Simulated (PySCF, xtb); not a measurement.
Ga(F)2(Me)(OH2) (CH5F2GaO), SMILES O.[CH3][Ga]([F])[F] (of its parts, which are bonded in the computed structure), neutral, multiplicity 1.

xtb with GFN2-xTB at its own geometry gives an orbital gap of 5.52 eV and a dipole moment of 3.82 D.

Geometry optimised at B3LYP-D3(BJ)/def2-SVP. The structure was generated by enumeration; whether it is a known compound was not checked.

**Question.** What does HF/def2-TZVP in PySCF give? (The exact figures need the calculation; the answer reports its results.)

**Answer.** gap 14.93 eV (levels -12.18 and 2.75 eV), dipole 2.76 D.
